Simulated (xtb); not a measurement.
Relaxation of [Si(Me)Cl3]+ (intended: bonds 3 Cl–Si, 3 C–H, 1 C–Si; torsions set: H6-C1-Si2-Cl3 = 0 deg). Method: GFN2-xTB (xtb).

```bash
xtb start.xyz --gfn 2 --chrg 1 --uhf 1 --ohess vtight --cycles 600 --iterations 500
```

```xyz
8

C      0.258930    -0.777616     0.675223
Si    -0.204339     0.613519    -0.532768
Cl     1.464262     1.370827    -1.389500
Cl    -1.418178    -0.104325    -1.982760
Cl    -1.165536     2.095240     0.453348
H      1.333873    -0.932540     0.703649
H     -0.067216    -0.546585     1.685448
H     -0.201860    -1.718438     0.387455
```

Output:

```
   -------------------------------------------------
          |                Calculation Setup                |
           -------------------------------------------------

          program call               : xtb start.xyz --gfn 2 --chrg 1 --uhf 1 --ohess vtight --cycles 600 --iterations 500
          coordinate file            : start.xyz


           -------------------------------------------------
          |                 G F N 2 - x T B                 |
           -------------------------------------------------

        Reference                      10.1021/acs.jctc.8b01176
      * Hamiltonian:
        H0-scaling (s, p, d)           1.850000    2.230000    2.230000
        zeta-weighting                 0.500000
      * Dispersion:
        s8                             2.700000
        a1                             0.520000
        a2                             5.000000
        s9                             5.000000
      * Repulsion:
        kExp                           1.500000    1.000000
        rExp                           1.000000
      * Coulomb:
        alpha                          2.000000
        third order                    shell-resolved
        anisotropic                    true
        a3                             3.000000
        a5                             4.000000
        cn-shift                       1.200000
        cn-exp                         4.000000
        max-rad                        5.000000


          ...................................................
          :                      SETUP                      :
          :.................................................:
          :  # basis functions                  47          :
          :  # atomic orbitals                  43          :
          :  # shells                           17          :
          :  # electrons                        31          :
          :  max. iterations                   500          :
          :  Hamiltonian                  GFN2-xTB          :
          :  restarted?                      false          :
          :  GBSA solvation                  false          :
          :  PC potential                    false          :
          :  electronic temp.          300.0000000     K    :
          :  accuracy                    1.0000000          :
          :  -> integral cutoff          0.2500000E+02      :
          :  -> integral neglect         0.1000000E-07      :
          :  -> SCF convergence          0.1000000E-05 Eh   :
          :  -> wf. convergence          0.1000000E-03 e    :
          :  Broyden damping             0.4000000          :
          :  net charge                          1          :
          :  unpaired electrons                  1          :
          ...................................................

 iter      E             dE          RMSdq      gap      omega  full diag
   1    -18.6323894 -0.186324E+02  0.513E+00    7.57       0.0  T
   2    -18.6798522 -0.474628E-01  0.393E+00    6.40       1.0  T
   3    -18.7112089 -0.313568E-01  0.183E+00    6.88       1.0  T
   4    -18.7041334  0.707554E-02  0.201E+00    6.83       1.0  T
   5    -18.7188473 -0.147139E-01  0.137E+00    6.62       1.0  T
   6    -18.7184268  0.420451E-03  0.143E+00    6.60       1.0  T
   7    -18.7208150 -0.238815E-02  0.635E-01    6.69       1.0  T
   8    -18.7227162 -0.190122E-02  0.342E-01    6.81       1.0  T
   9    -18.7228889 -0.172670E-03  0.174E-01    6.80       1.0  T
  10    -18.7229100 -0.211698E-04  0.137E-01    6.79       1.0  T
  11    -18.7229828 -0.727955E-04  0.399E-02    6.79       1.0  T
  12    -18.7229809  0.188858E-05  0.363E-02    6.79       1.0  T
  13    -18.7229835 -0.257768E-05  0.302E-02    6.80       1.2  T
  14    -18.7229859 -0.238039E-05  0.162E-02    6.80       2.2  T
  15    -18.7229866 -0.688493E-06  0.799E-03    6.80       4.4  T
  16    -18.7229867 -0.104324E-06  0.355E-03    6.80      10.0  T
  17    -18.7229867 -0.110898E-07  0.308E-03    6.80      11.5  T
  18    -18.7229867 -0.152933E-07  0.139E-03    6.80      25.4  T
  19    -18.7229867 -0.170759E-08  0.107E-03    6.80      33.1  T
  20    -18.7229867 -0.253836E-08  0.140E-04    6.80     252.4  T
  21    -18.7229867 -0.511449E-10  0.427E-05    6.80     827.0  T

   *** convergence criteria satisfied after 21 iterations ***

         #    Occupation            Energy/Eh            Energy/eV
      -------------------------------------------------------------
         1        2.0000           -1.2658222             -34.4448
       ...           ...                  ...                  ...
        10        2.0000           -0.6713817             -18.2692
        11        2.0000           -0.6456366             -17.5687
        12        2.0000           -0.6456352             -17.5686
        13        1.9943           -0.6351725             -17.2839
        14        1.9943           -0.6351709             -17.2839
[...]
                             2 Si   0.595
     2  14 Si   4.367 --     4 Cl   1.249     3 Cl   1.249     5 Cl   1.249
                             1 C    0.595
     3  17 Cl   1.598 --     2 Si   1.249     5 Cl   0.126     4 Cl   0.126
     4  17 Cl   1.598 --     2 Si   1.249     3 Cl   0.126     5 Cl   0.126
     5  17 Cl   1.598 --     2 Si   1.249     3 Cl   0.126     4 Cl   0.126
     6   1 H    0.980 --     1 C    0.964
     7   1 H    0.980 --     1 C    0.964
     8   1 H    0.980 --     1 C    0.964
 ---------------------------------------------------------------------------

Topologies differ in total number of bonds
Writing topology from bond orders to xtbtopo.mol

molecular dipole:
                 x           y           z       tot (Debye)
 q only:       -0.179       0.538      -0.467
   full:       -0.293       0.879      -0.764       3.053
molecular quadrupole (traceless):
                xx          xy          yy          xz          yz          zz
 q only:       -1.390      -0.906       1.029       0.787      -2.363       0.360
  q+dip:       -1.117      -0.727       0.827       0.634      -1.898       0.289
   full:       -1.771      -1.154       1.312       1.004      -3.010       0.459

           -------------------------------------------------
          |                Geometry Summary                 |
           -------------------------------------------------

      molecular mass/u    :      149.4788696
   center of mass at/Å    :       -0.2628317       0.7892582      -0.6853028
  moments of inertia/u·Å² :        0.2886232E+03   0.2886658E+03   0.4061654E+03
rotational constants/cm⁻¹ :        0.5840706E-01   0.5839844E-01   0.4150435E-01

 * 6 selected distances

     #   Z          #   Z                                           value/Å
     2  14 Si       3  17 Cl                                      1.9954150
     2  14 Si       4  17 Cl                                      1.9954412 (max)
Refinement of some symmetry elements was terminated before convergence was reached.
Some symmetry elements may remain unidentified.
Molecule has the following symmetry elements: (C3) 3*(sigma)
It seems to be the C3v point group
     2  14 Si       5  17 Cl                                      1.9954110
     1   6 C        6   1 H                                       1.0835055
     1   6 C        7   1 H                                       1.0835059
     1   6 C        8   1 H                                       1.0835026 (min)

 * 2 distinct bonds (by element types)

   Z      Z             #   av. dist./Å        max./Å        min./Å
   1 H    6 C           3     1.0835047     1.0835059     1.0835026
  14 Si  17 Cl          3     1.9954224     1.9954412     1.9954110

           -------------------------------------------------
          |               Frequency Printout                |
           -------------------------------------------------
 projected vibrational frequencies (cm⁻¹)
eigval :       -0.00    -0.00    -0.00    -0.00    -0.00     0.00
eigval :     -149.97   109.06   109.24   141.91   141.96   190.35
eigval :      386.77   437.11   525.05   525.10   775.57   775.64
eigval :     1226.67  1358.28  1358.30  3041.04  3077.54  3077.56
 reduced masses (amu)
   1: 27.40   2: 27.12   3: 29.38   4: 34.05   5: 34.15   6: 34.77   7:  1.28   8: 23.92
   9: 23.97  10: 28.60  11: 28.55  12: 28.26  13: 34.35  14: 15.33  15: 30.94  16: 30.94
  17:  2.04  18:  2.04  19:  2.38  20:  1.83  21:  1.83  22:  1.21  23:  2.04  24:  2.04
 IR intensities (km·mol⁻¹)
   1:  4.25   2:  4.06   3:  5.73   4:  3.15   5:  3.77   6:  0.68   7:  0.00   8:  4.49
   9:  4.36  10:  3.75  11:  3.80  12: 13.30  13:  0.20  14:  1.09  15:  3.86  16:  3.84
  17:  0.03  18:  0.03  19:  0.67  20: 32.20  21: 31.56  22:108.43  23:  0.83  24:  0.70
 Raman intensities (Ä⁴*amu⁻¹)
   1:  0.00   2:  0.00   3:  0.00   4:  0.00   5:  0.00   6:  0.00   7:  0.00   8:  0.00
   9:  0.00  10:  0.00  11:  0.00  12:  0.00  13:  0.00  14:  0.00  15:  0.00  16:  0.00
  17:  0.00  18:  0.00  19:  0.00  20:  0.00  21:  0.00  22:  0.00  23:  0.00  24:  0.00
 output can be read by thermo (or use thermo option).
 writing <g98.out> molden fake output.
 recommended (thermochemical) frequency scaling factor: 1.0
           -------------------------------------------------
          |             Thermodynamic Functions             |
           -------------------------------------------------

c3v symmetry found (for desy threshold:  0.10E+00) used in thermo

          ...................................................
          :                      SETUP                      :
          :.................................................:
          :  # frequencies                          17      :
          :  # imaginary freq.                       1      :
          :  linear?                             false      :
          :  only rotor calc.                    false      :
          :  symmetry                              c3v      :
          :  rotational number                       3      :
          :  scaling factor                  1.0000000      :
          :  rotor cutoff                   50.0000000 cm⁻¹ :
          :  imag. cutoff                  -20.0000000 cm⁻¹ :
          :.................................................:

    mode    ω/cm⁻¹     T·S(HO)/kcal·mol⁻¹    T·S(FR)/kcal·mol⁻¹   T·S(vib)
   ------------------------------------------------------------------------
       1    109.06    -0.97961 ( 95.77%)    -0.82538 (  4.23%)    -0.97308
       2    109.24    -0.97866 ( 95.79%)    -0.82490 (  4.21%)    -0.97220
       3    141.91    -0.82824 ( 98.48%)    -0.74741 (  1.52%)    -0.82701
       4    141.96    -0.82804 ( 98.48%)    -0.74731 (  1.52%)    -0.82682
       5    190.35    -0.66322 ( 99.53%)    -0.66044 (  0.47%)    -0.66320
   ------------------------------------------------------------------------

   temp. (K)  partition function   enthalpy   heat capacity  entropy
                                   cal/mol     cal/K/mol   cal/K/mol   J/K/mol
 298.15  VIB   67.6                 2848.646     16.541     17.878
         ROT  0.148E+06              888.752      2.981     26.641
         INT  0.100E+08             3737.399     19.521     44.519
         TR   0.177E+28             1481.254      4.968     40.898
         TOT                        5218.6524    24.4895    85.4162   357.3815

       T/K    H(0)-H(T)+PV         H(T)/Eh          T*S/Eh         G(T)/Eh
   ------------------------------------------------------------------------
    298.15    0.831645E-02    0.476311E-01    0.405840E-01    0.704712E-02
   ------------------------------------------------------------------------

         :::::::::::::::::::::::::::::::::::::::::::::::::::::
         ::                  THERMODYNAMIC                  ::
         :::::::::::::::::::::::::::::::::::::::::::::::::::::
         :: total free energy         -18.637265524377 Eh   ::
         ::.................................................::
         :: total energy              -18.644312646587 Eh   ::
         :: zero point energy           0.039314672318 Eh   ::
         :: G(RRHO) w/o ZPVE           -0.032267550107 Eh   ::
         :: G(RRHO) contrib.            0.007047122211 Eh   ::
         :::::::::::::::::::::::::::::::::::::::::::::::::::::
imag cut-off (cm-1) :    5.00
 found            1  significant imaginary frequency
 writing imag mode distorted coords to xtbhess.xyz
 for further optimization.

optimized geometry written to: xtbopt.xyz


           -------------------------------------------------
          | TOTAL ENERGY              -18.644312646587 Eh   |
          | TOTAL ENTHALPY            -18.596681522232 Eh   |
          | TOTAL FREE ENERGY         -18.637265524377 Eh   |
          | GRADIENT NORM               0.000021908530 Eh/α |
          | HOMO-LUMO GAP               6.088280034965 eV   |
           -------------------------------------------------
```

Outcome: the intended bonds are there; first-order saddle, 150i cm⁻¹. This xTB method has no spin polarisation; the multiplicity only sets the occupations. The symmetry of the start probably held the run here. Following the imaginary mode down leads 5.78 kJ/mol lower, to a minimum (same bonds; C3v). Bonds are judged by distance (1.2 times the sum of covalent radii, 1.32 for bridging hydrogen, 1.5 where pieces are held stiffly; atoms across a flat four-ring of two O, N, S or halogen bridges, and doubly bridged s-block atoms, are not joined).
